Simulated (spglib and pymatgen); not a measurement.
Space group Pmmn, origin choice 1 (No. 59); a = 5.317 Å, b = 8.740 Å, c = 7.726 Å, α = β = γ = 90.00°

```json
[
 {"atom": "Hf", "site": "4e", "symmetry": "m..", "x": "0.0000", "y": "0.2799", "z": "0.1555"},
 {"atom": "Hf", "site": "2a", "symmetry": "mm2", "x": "0.0000", "y": "0.0000", "z": "0.7144"},
 {"atom": "Cr", "site": "4d", "symmetry": "-1", "x": "0.2500", "y": "0.2500", "z": "0.5000"},
 {"atom": "Ga", "site": "4e", "symmetry": "m..", "x": "0.5000", "y": "0.1875", "z": "0.2332"},
 {"atom": "Ga", "site": "2a", "symmetry": "mm2", "x": "0.0000", "y": "0.0000", "z": "0.3658"},
 {"atom": "Ga", "site": "2b", "symmetry": "mm2", "x": "0.0000", "y": "0.5000", "z": "0.4374"},
 {"atom": "Ga", "site": "4f", "symmetry": ".m.", "x": "0.2396", "y": "0.0000", "z": "0.0390"}
]
```

**Question.** Which lines does a powder of this crystal give with neutron radiation (λ = 1.5401 Å)?

**Answer.** Simulated powder pattern, neutron, λ = 1.5401 Å (kinematic, ideal powder, no thermal factors, coherent scattering alone; the 30 strongest lines at most, above 1 %, up to 2θ = 90°):

| 2θ (°) | I/Imax (%) | hkl |
|---|---|---|
| 30.86 | 15 | (022) |
| 33.67 | 18 | (200) |
| 35.08 | 33 | (130) |
| 35.27 | 27 | (122) |
| 38.81 | 35 | (103) |
| 40.21 | 19 | (113) |
| 40.62 | 51 | (023) |
| 41.17 | 48 | (202) |
| 41.27 | 40 | (040) |
| 41.39 | 100 | (221) |
| 42.37 | 40 | (132) |
| 47.04 | 16 | (033) |
| 57.94 | 12 | (143) |
| 59.71 | 21 | (242) |
| 61.26 | 13 | (322) |
| 62.53 | 12 | (105) |
| 63.66 | 13 | (303) |
| 66.22 | 25 | (332) |
| 66.98 | 23 | (153) |
| 70.80 | 30 | (400) |
| 74.14 | 13 | (225)+(260) |
| 74.39 | 16 | (016) |
| 74.58 | 14 | (244) |
| 75.32 | 29 | (261) |
| 77.28 | 14 | (163) |
| 78.71 | 49 | (235) |
| 84.96 | 34 | (423) |
| 85.39 | 27 | (440) |
| 86.82 | 14 | (353) |
| 89.41 | 13 | (433) |

Coordinates from mp-1190672 of the Materials Project (computed, not measured). Worked out with spglib and pymatgen to 0.01 Å.
